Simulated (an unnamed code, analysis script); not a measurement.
## CrSiTe3: magnetic anisotropy by several levels

Wanted: the easy axis, the anisotropy energy and the orbital moments of CrSiTe3, with the cost of each level.

Program: the unnamed code. Level of theory: PBE, PAW set soft_2. Results are calculated unless marked as measured.

**Measured values to reproduce.**

“Anisotropic magnetic entropy change in Cr2X2Te6 (X = Si and Ge)” (2019, arxiv:1901.02876) reports for Cr2Si2Te6, layered rhombohedral, by dc magnetization (self-flux grown single crystal, 2 K): moment (saturation moment per Cr, field along c) about 2.86 ± 0.01 μB [saturation magnetization from the intercept of a linear fit to high-field M(H), not a …].

This is a report of a sequence of runs, with most program output left out.

In doubt: warnings of the run leave room for a lower electronic state (step 3), so energies may not be the lowest and differences between runs may mislead.

**1. The starting structure**

It takes space group R-3 (No. 148, trigonal). The conventional cell has a = 6.831 Å, b = 6.831 Å, c = 21.773 Å, α = 90.00°, β = 90.00°, γ = 120.00°. Nearest to Cr lie 6 Te at 2.79 to 2.80 Å. Nearest to Si lie 1 Si at 2.27 Å and 3 Te at 2.53 Å. Nearest to Te lie 1 Si at 2.53 Å and 2 Cr at 2.79 to 2.80 Å. Farther neighbours and most contacts between anions are not listed.

The cell comes from the Materials Project, a database of computed structures, and the real compound, where it exists, may take another one.

The cell of this run holds 10 atoms, 2 of them with a starting moment; values «a cell» refer to the cell of the run in question.

**2. Collinear start 1: ferro ++**

The order that a run ends on hangs on its start, so several orders are typed and the lowest is carried on. The program's own search can turn an unstable start over.

The input, input.yaml:

```yaml
crystal:
  lattice:
    - [3.4152614328, 1.9718021076, 7.2576780084]
    - [-3.4152614328, 1.9718021076, 7.2576780084]
    - [0.0, -3.9436042152, 7.2576780084]
  atoms:
    - { symbol: Cr, position: [0.6661873, 0.6661873, 0.6661873], spin: 3.0 }
    - { symbol: Cr, position: [0.3338127, 0.3338127, 0.3338127], spin: 3.0 }
    - { symbol: Si, position: [0.05220242, 0.05220242, 0.05220242] }
    - { symbol: Si, position: [0.94779758, 0.94779758, 0.94779758] }
    - { symbol: Te, position: [0.72118351, 0.07765044, 0.43974779] }
    - { symbol: Te, position: [0.43974779, 0.72118351, 0.07765044] }
    - { symbol: Te, position: [0.07765044, 0.43974779, 0.72118351] }
    - { symbol: Te, position: [0.92234956, 0.56025221, 0.27881649] }
    - { symbol: Te, position: [0.56025221, 0.27881649, 0.92234956] }
    - { symbol: Te, position: [0.27881649, 0.92234956, 0.56025221] }
magnetization:
  spin_polarized: true
kpoints:
  mp_grid: { grid: [6, 6, 6] }
hamiltonian:
  xc: pbe
scf:
  occupations: { method: fermi_dirac, width: 0.05 }
  max_iter: 120
  convergence: { dr2_threshold: 1.0e-08 }
output:
  write_density: true
  write_potential: true
  elf: true
  volumetric_format: npy
```

Command:

```console
dft run input.yaml --threads 2 --pin off --max-ram 4096MiB --backend cpu --events-out ev --progress --plain --runs-dir out
```

The job ended after 4.3 min (2 threads of Arm Neoverse N1, shared host; peak memory 1.6 GiB; 7.5 min of CPU time).

It ends ferromagnetic, with 3.06 μB on the largest site.

**3. Collinear start 2: antiferro +-**

A self-consistent run from these starting moments shows which magnetic state they lead to.

Changes to input.yaml since step 2:

```diff
@@ -7,3 +7,3 @@
     - { symbol: Cr, position: [0.6661873, 0.6661873, 0.6661873], spin: 3.0 }
-    - { symbol: Cr, position: [0.3338127, 0.3338127, 0.3338127], spin: 3.0 }
+    - { symbol: Cr, position: [0.3338127, 0.3338127, 0.3338127], spin: -3.0 }
     - { symbol: Si, position: [0.05220242, 0.05220242, 0.05220242] }
@@ -26,6 +26 @@
   convergence: { dr2_threshold: 1.0e-08 }
-output:
-  write_density: true
-  write_potential: true
-  elf: true
-  volumetric_format: npy
```

It took 5.4 min on 2 threads; peak memory 1.5 GiB.

It ends antiferromagnetic, with 2.97 μB on the largest site.

**4. The collinear states**

| typed order | atoms | final state | energy (meV/atom) | largest moment (μB) |
| --- | --- | --- | --- | --- |
| ferro ++ | 10 | ferromagnetic | 0.00 | 3.06 |
| antiferro +- | 10 | antiferromagnetic | 4.38 | 2.97 |

The session goes on from the lowest state with moments found, typed ferro ++.

Spin moment in the atom's sphere by atom:

| atom | spin moment in the atom's sphere (μB) |
| --- | --- |
| Cr1 | 3.06 |
| Cr2 | 3.06 |
| Si3 | 0.02 |
| Si4 | 0.02 |
| Te5 | -0.06 |
| Te6 | -0.06 |
| Te7 | -0.06 |
| Te8 | -0.06 |
| Te9 | -0.06 |
| Te10 | -0.06 |

Tables count atoms from 1; parts of the log count from 0.

The folder named start holds the saved collinear state.

**5. Moments along [001], mesh 4×4×4**

Spin–orbit coupling ties the moments to the lattice. One self-consistent run is made for each direction, alike in all else, and the energies are subtracted.

Changes to input.yaml since step 3:

```diff
@@ -6,4 +6,4 @@
   atoms:
-    - { symbol: Cr, position: [0.6661873, 0.6661873, 0.6661873], spin: 3.0 }
-    - { symbol: Cr, position: [0.3338127, 0.3338127, 0.3338127], spin: -3.0 }
+    - { symbol: Cr, position: [0.6661873, 0.6661873, 0.6661873], spin: 3.06, spin_axis: [0.0, 0.0, -1.0] }
+    - { symbol: Cr, position: [0.3338127, 0.3338127, 0.3338127], spin: 3.06, spin_axis: [0.0, 0.0, -1.0] }
     - { symbol: Si, position: [0.05220242, 0.05220242, 0.05220242] }
@@ -16,6 +16,4 @@
     - { symbol: Te, position: [0.27881649, 0.92234956, 0.56025221] }
-magnetization:
-  spin_polarized: true
 kpoints:
-  mp_grid: { grid: [6, 6, 6] }
+  mp_grid: { grid: [4, 4, 4] }
 hamiltonian:
@@ -26 +24,14 @@
   convergence: { dr2_threshold: 1.0e-08 }
+basis:
+  ecutwfc: 420.0
+magnetization:
+  noncollinear: true
+  spin_orbit: true
+output:
+  hubbard: { sites: [{ species: Cr, l: d }] }
+checkpoint:
+  read: start
+  write: ck
+  compress: false
+  write_wavefunctions: false
+  write_every: 100000
```

Run time: 6.3 min. Hardware: 2 threads; peak memory 2.6 GiB.

It ends ferromagnetic, with 3.06 μB on the largest site. The orbital moment of Cr no. 1 has a size of 0.011 μB.

Orbital moment of the d or f shell by atom:

| atom | x (μB) | y (μB) | z (μB) | size |
| --- | --- | --- | --- | --- |
| Cr1 | 0.0000 | 0.0000 | -0.0114 | 0.0114 |
| Cr2 | 0.0000 | 0.0000 | -0.0114 | 0.0114 |

**6. Moments along [100], mesh 4×4×4**

Changes to input.yaml since step 5:

```diff
@@ -6,4 +6,4 @@
   atoms:
-    - { symbol: Cr, position: [0.6661873, 0.6661873, 0.6661873], spin: 3.06, spin_axis: [0.0, 0.0, -1.0] }
-    - { symbol: Cr, position: [0.3338127, 0.3338127, 0.3338127], spin: 3.06, spin_axis: [0.0, 0.0, -1.0] }
+    - { symbol: Cr, position: [0.6661873, 0.6661873, 0.6661873], spin: 3.06, spin_axis: [-0.5, 0.866025, 0.0] }
+    - { symbol: Cr, position: [0.3338127, 0.3338127, 0.3338127], spin: 3.06, spin_axis: [-0.5, 0.866025, 0.0] }
     - { symbol: Si, position: [0.05220242, 0.05220242, 0.05220242] }
```

Wall time 15 min (2 threads); peak memory 3.6 GiB.

It ends ferromagnetic, with 3.06 μB on the largest site, 0.720 meV from the first direction. The orbital moment of Cr no. 1 has a size of 0.046 μB.

**7. Moments along [120], mesh 4×4×4**

Changes to input.yaml since step 6:

```diff
@@ -6,4 +6,4 @@
   atoms:
-    - { symbol: Cr, position: [0.6661873, 0.6661873, 0.6661873], spin: 3.06, spin_axis: [-0.5, 0.866025, 0.0] }
-    - { symbol: Cr, position: [0.3338127, 0.3338127, 0.3338127], spin: 3.06, spin_axis: [-0.5, 0.866025, 0.0] }
+    - { symbol: Cr, position: [0.6661873, 0.6661873, 0.6661873], spin: 3.06, spin_axis: [0.866025, 0.5, 0.0] }
+    - { symbol: Cr, position: [0.3338127, 0.3338127, 0.3338127], spin: 3.06, spin_axis: [0.866025, 0.5, 0.0] }
     - { symbol: Si, position: [0.05220242, 0.05220242, 0.05220242] }
```

It took 15 min on 2 threads; peak memory 3.6 GiB.

It ends ferromagnetic, with 3.06 μB on the largest site, 0.720 meV from the first direction. The orbital moment of Cr no. 1 has a size of 0.046 μB.

**8. Moments along [001], mesh 5×5×5**

The anisotropy is a small difference of large sums over k, so the mesh is changed to 5×5×5.

Changes to input.yaml since step 7:

```diff
@@ -6,4 +6,4 @@
   atoms:
-    - { symbol: Cr, position: [0.6661873, 0.6661873, 0.6661873], spin: 3.06, spin_axis: [0.866025, 0.5, 0.0] }
-    - { symbol: Cr, position: [0.3338127, 0.3338127, 0.3338127], spin: 3.06, spin_axis: [0.866025, 0.5, 0.0] }
+    - { symbol: Cr, position: [0.6661873, 0.6661873, 0.6661873], spin: 3.06, spin_axis: [0.0, 0.0, -1.0] }
+    - { symbol: Cr, position: [0.3338127, 0.3338127, 0.3338127], spin: 3.06, spin_axis: [0.0, 0.0, -1.0] }
     - { symbol: Si, position: [0.05220242, 0.05220242, 0.05220242] }
@@ -17,3 +17,3 @@
 kpoints:
-  mp_grid: { grid: [4, 4, 4] }
+  mp_grid: { grid: [5, 5, 5] }
 hamiltonian:
```

It took 9.9 min on 2 threads; peak memory 3 GiB.

It ends ferromagnetic, with 3.06 μB on the largest site. The orbital moment of Cr no. 1 has a size of 0.012 μB.

The spin–orbit runs not shown (2) differ from those above in the direction alone.

**9. Side runs that gave no result**

| changed | outcome |
| --- | --- |
| scf.mixing.algorithm; scf.mixing.beta; scf.mixing.ndim; basis.ecutwfc | cut off at the time limit |

**10. The ladder**

Directions (Cartesian, up to a sign that does not matter): [001] = (0, 0, -1); [100] = (-0.5, 0.866, 0); [120] = (0.866, 0.5, 0).

Energies by direction:

| method | basis | mesh | smearing (eV) | E [001] (meV/cell) | E [100] (meV/cell) | E [120] (meV/cell) | cost of the runs that converged (core minutes) |
| --- | --- | --- | --- | --- | --- | --- | --- |
| self-consistent | PAW | 4x4x4 | 0.05 | 0 | 0.7202 | 0.7202 | 72.53 |
| self-consistent | PAW | 5x5x5 | 0.05 | 0 | 0.7133 | 0.7132 | 120.6 |

Atoms are numbered from 1 in the order of the input (the log counts from 0); those that repeat these sizes, with either sign, are left out. Spin and orbital moments of the d and f shells:

| method | basis | mesh | direction | atom | shell spin along it (μB) | orbital moment along it (μB) |
| --- | --- | --- | --- | --- | --- | --- |
| self-consistent | PAW | 4x4x4 | [001] | Cr no. 1 | 3.301 | 0.0114 |
| self-consistent | PAW | 4x4x4 | [100] | Cr no. 1 | 3.3 | 0.0464 |
| self-consistent | PAW | 4x4x4 | [120] | Cr no. 1 | 3.3 | 0.0464 |
| self-consistent | PAW | 5x5x5 | [001] | Cr no. 1 | 3.3 | 0.0116 |
| self-consistent | PAW | 5x5x5 | [100] | Cr no. 1 | 3.299 | 0.0465 |
| self-consistent | PAW | 5x5x5 | [120] | Cr no. 1 | 3.299 | 0.0465 |

**11. What came out**

| Property | Result |
| --- | --- |
| easy direction among those tried, spin–orbit part | [001] |
| hardest less easiest direction, mesh 5x5x5 | 0.713 meV a cell of 10 atoms |
| orbital moment of Cr no. 1 along its axis, moments [001] | 0.0116 μB |

What this shows: The easy direction among those tried is [001], by 0.713 meV a cell against the hardest one tried, on the mesh 5x5x5. The meshes agree on the spin–orbit part's easy direction. E([100]) − E([001]) runs from 0.713 to 0.720 meV over the levels, while their cost spans 73 to 121 core minutes. On Cr no. 1 the orbital moment's part along the typed axis, for moments [001], is parallel to the spin, 0.35 % of it. The computed spin is that inside the atom's sphere, and the spin state or order of the run can differ from the sample's. Where the measured value is a saturation moment an atom, the cell's net moment is the closer match: 3 μB a magnetic atom. Only a few collinear orders of small cells were compared at the start, and the real order can be another. Magnetic dipole terms are not in these energies. Point dipoles of the size of the site spins, for a spherical sample, add -0.039 meV for «[100]» and -0.039 meV for «[120]» against «[001]», which leaves the lowest direction as it is.

Computed beside measured:

```
        quantity  measured  spin moment (collinear run)  spin plus orbital moment (spin–orbit run)
moment (Cr) (μB)      2.86                3.06 (+6.9 %)                              3.07 (+7.5 %)
```

Measured values from arxiv:1901.02876 (2019).

How well it matches: For the moment, of the levels listed nearest comes spin moment (collinear run) (+6.9 %) and farthest spin plus orbital moment (spin–orbit run) (+7.5 %). No cell relaxation is part of this session.

[Logs and program files are shortened in this print: banners, set-up blocks, solver, clock and traceback lines can be left out without a mark of their own.]

[Logs are printed without paths, hosts, clocks, repeated set-up lines and the standing remarks that a program may print on its own settings, such as how far it seeks lower states.]

[Hosts, paths, dates, database ids (printed as entryN), source tags and the programs' standing remarks are cut or masked in the printed files.]
